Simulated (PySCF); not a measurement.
Gas-phase reaction: 2 BHCl₂ + Cl₂ + 2 F ⇌ 2 BCl₃ + 2 HF

Method: PySCF energies (xtb for GFN2) plus ideal-gas RRHO corrections (1 bar). † marks an energy on the PBE0/def2-TZVP geometry and frequencies; other levels use their own. 6-31G* has spherical d functions here. Open shells (unrestricted): F (multiplicity 2, electronic degeneracy 6); the rest are closed-shell singlets. GFN2 has no spin-polarisation term. Spin-orbit splitting is ignored; it lowers the true energy and changes the entropy of F. B3LYP is the form with VWN-RPA correlation. The harmonic model lacks anharmonicity and excited electronic states, which grow with temperature; levels with a mode under 35 cm⁻¹ are left out.

| level | ΔE electronic, kJ | ΔH°(298 K), kJ | ΔS°(298 K), J/K | ΔG°(2500 K), kJ |
|---|---|---|---|---|
| B3LYP/6-31G* | -900 | -894 | -154 | -510 |
| B3LYP/def2-TZVP† | -962 | -953 | -153 | -570 |
| BLYP/def2-TZVP† | -971 | -962 | -153 | -579 |
| GFN2-xTB | -679 | -675 | -146 | -315 |
| HF/6-31G* | -676 | -668 | -156 | -282 |
| HF/def2-TZVP† | -722 | -713 | -153 | -329 |
| M06-2X/def2-TZVP† | -996 | -987 | -153 | -604 |
| PBE/def2-SVP | -1030 | -1021 | -154 | -636 |
| PBE0/def2-TZVP | -986 | -977 | -153 | -594 |
| ωB97M-V/def2-TZVP† | -998 | -989 | -153 | -606 |
ΔH° is lowest at PBE/def2-SVP and highest at HF/6-31G*. No reference value is set beside these.
